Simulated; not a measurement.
**Whose spectrum is this?**

Method: PBE, independent particles, without spin-orbit coupling, line width 0.1 eV (Gaussian); metals get a typed carrier damping. The response is along the first axis of the cell.

E (eV), Im ε and a bar:
```
     0.50      40.34 ##############################
     1.00      26.50 ###################
     1.50      17.77 ############
     2.00      15.26 ##########
     2.50      12.70 ########
     3.00      10.71 #######
     3.50       9.45 ######
     4.00       9.24 ######
     4.50       9.04 #####
     5.00       9.05 #####
     5.50       8.96 #####
     6.00       7.89 #####
     6.50       7.49 ####
     7.00       7.91 #####
     7.50       8.11 #####
     8.00       5.92 ###
     8.50       6.59 ####
     9.00       6.49 ###
     9.50       5.14 ##
    10.00       5.57 ###
    10.50       4.71 ##
    11.00       5.10 ##
    11.50       4.83 ##
    12.00       3.10 #
    12.50       2.13
```

Problem. To which candidate does it belong?
A. ScCO (C2/m)
B. Mg2C3 (C2/m)
C. HfC (Fm-3m)
D. PbS (Fm-3m)

Solution. C. HfC (Fm-3m): a metal, with a Drude term, main peak of the conductivity above 1 eV at 11.21 eV. The others: Mg2C3 (C2/m), least direct gap 2.65 eV, ε∞ = 7.96 along the first axis, strongest peak along the first axis at 3.41 eV; ScCO (C2/m), least direct gap 2.93 eV, ε∞ = 6.41 along the first axis, strongest peak along the first axis at 6.96 eV; PbS (Fm-3m), least direct gap 0.36 eV, ε∞ = 17.86 along the first axis, strongest peak along the first axis at 3.02 eV.

Note: cells built here by substitution need not match a known phase.

Wall times in the study that this comes from, which may hold more runs than are used here (PBE, cutoff 420 eV), on shared hosts:

| run | formula | atoms | k-mesh | dense mesh | hardware | wall time |
| --- | --- | --- | --- | --- | --- | --- |
| SCF and bands | HfC | 2 | 9×9×9 | – | 4 threads of Arm Neoverse V2 | 1.1 s |
| SCF and optical response | HfC | 2 | 12×12×12 | 16×16×16 | 4 threads of Arm Neoverse V2 | 19 s |
| SCF and bands | Mg2C3 | 5 | 7×7×5 | – | 2 threads of AMD EPYC 9R45 (Zen 5) | 1.3 s |
| SCF and optical response | Mg2C3 | 5 | 7×7×5 | 8×8×5 | 2 threads of AMD EPYC 9R45 (Zen 5) | 59 s |
| cell relaxation | ScCO | 6 | 7×7×4 | – | 2 threads of Arm Neoverse V2 | 28 s |
| SCF and bands | ScCO | 6 | 8×8×4 | – | 2 threads of Arm Neoverse V2 | 6 s |
| SCF and optical response | ScCO | 6 | 8×8×4 | 8×8×4 | 2 threads of Arm Neoverse V2 | 1.7 min |
| SCF and bands | PbS | 2 | 7×7×7 | – | 4 threads of AMD EPYC 9B45 (Zen 5) | 0.35 s |
| SCF and optical response | PbS | 2 | 7×7×7 | 10×10×10 | 4 threads of AMD EPYC 9B45 (Zen 5) | 2.6 s |

[Logs are printed without paths, hosts, clocks, repeated set-up lines and the standing remarks that a program may print on its own settings, such as how far it seeks lower states.]
